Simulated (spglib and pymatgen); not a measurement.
```
Dy3S4
1.0
   -4.15301     4.15301     4.15301
    4.15301    -4.15301     4.15301
    4.15301     4.15301    -4.15301
Dy S
6 8
Direct
  0.25000   0.12500   0.87500
  0.87500   0.25000   0.12500
  0.75000   0.37500   0.62500
  0.62500   0.75000   0.37500
  0.12500   0.87500   0.25000
  0.37500   0.62500   0.75000
  0.50000   0.00000   0.64266
  0.00000   0.14266   0.50000
  0.85734   0.85734   0.85734
  0.14266   0.50000   0.00000
  0.00000   0.64266   0.50000
  0.50000   0.00000   0.14266
  0.64266   0.50000   0.00000
  0.35734   0.35734   0.35734
```

**Question.** Compute the reciprocal basis b1, b2, b3 (a_i·b_j = 2π δ_ij).

**Answer.** rows in 1/Å:
```
0.0000  0.7565  0.7565
0.7565  0.0000  0.7565
0.7565  0.7565  0.0000
```

Zone volume 0.8657 Å⁻³.

**Question.** Reduce the Γ-centred 6×6×6 Monkhorst–Pack mesh by symmetry and time reversal: how many points are left?

**Answer.** 16 of 216.

The structure is the DFT-relaxed one (GGA, GGA+U or r2SCAN) of Materials Project entry mp-556095. Worked out with spglib and pymatgen to 0.01 Å.
